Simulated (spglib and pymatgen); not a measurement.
Space group C2/c (No. 15); a = 12.864 Å, b = 4.972 Å, c = 5.498 Å, α = γ = 90.00°, β = 97.08°

```
atom  site  symmetry       x       y       z
----  ----  --------  ------  ------  ------
B       8f         1  0.1144  0.7024  0.0785
Pd      8f         1  0.4040  0.4077  0.0803
Pd      8f         1  0.2122  0.4284  0.3146
Pd      4e         2  0.0000  0.4298  0.2500
```

Problem. Which reflections appear in the electron diffraction pattern down [1 -1 0]?

Solution. one of each Friedel pair, out to 0.77 1/Å (kinematic intensities, thin crystal, no double diffraction; above 0.5 % of the strongest):

```
hkl     g (1/Å)  d (Å)  I (%)
------  -------  -----  -----
111       0.289  3.456    0.5
002       0.367  2.728     19
1 1 -2    0.417  2.398     83
220       0.432  2.317    0.9
112       0.434  2.306     34
2 2 -1    0.461  2.167     47
221       0.476  2.099     68
2 2 -2    0.554  1.806     13
222       0.579  1.728     25
1 1 -3    0.582  1.719     63
113       0.600  1.668    7.6
3 3 -1    0.665  1.504     48
331       0.681  1.469     42
223       0.714  1.400    5.3
1 1 -4    0.755  1.325    100
114       0.773  1.293    8.3
```

Structure: Materials Project mp-2617, relaxed with DFT. By spglib and pymatgen, symprec 0.01 Å.
